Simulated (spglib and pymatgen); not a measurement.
YZnSn structure problem

```
CELL_PARAMETERS angstrom
      4.45282     0.00000     0.00000
     -2.22641     3.85626     0.00000
      0.00000     0.00000    16.18229
ATOMIC_POSITIONS crystal
  Y  0.00000 0.00000 0.00000
  Y  0.00000 0.00000 0.50000
  Y  0.00000 0.00000 0.25000
  Y  0.00000 0.00000 0.75000
  Zn 0.66667 0.33333 0.83890
  Zn 0.33333 0.66667 0.16110
  Zn 0.33333 0.66667 0.33890
  Zn 0.66667 0.33333 0.66110
  Sn 0.33333 0.66667 0.61419
  Sn 0.66667 0.33333 0.38581
  Sn 0.66667 0.33333 0.11419
  Sn 0.33333 0.66667 0.88581
```

### Question
Write the same structure as an XYZ file.

### Answer

```xyz
12
Lattice="4.4528 0.0000 0.0000 -2.2264 3.8563 0.0000 0.0000 0.0000 16.1823" Properties=species:S:1:pos:R:3 pbc="T T T"
Y      0.0000     0.0000     0.0000
Y      0.0000     0.0000     8.0911
Y      0.0000     0.0000     4.0456
Y      0.0000     0.0000    12.1367
Zn     2.2264     1.2854    13.5753
Zn     0.0000     2.5708     2.6070
Zn     0.0000     2.5708     5.4842
Zn     2.2264     1.2854    10.6981
Sn     0.0000     2.5708     9.9390
Sn     2.2264     1.2854     6.2433
Sn     2.2264     1.2854     1.8479
Sn     0.0000     2.5708    14.3344
```

Structure: Materials Project mp-20987, relaxed with DFT. (spglib and pymatgen; tolerance 0.01 Å.)
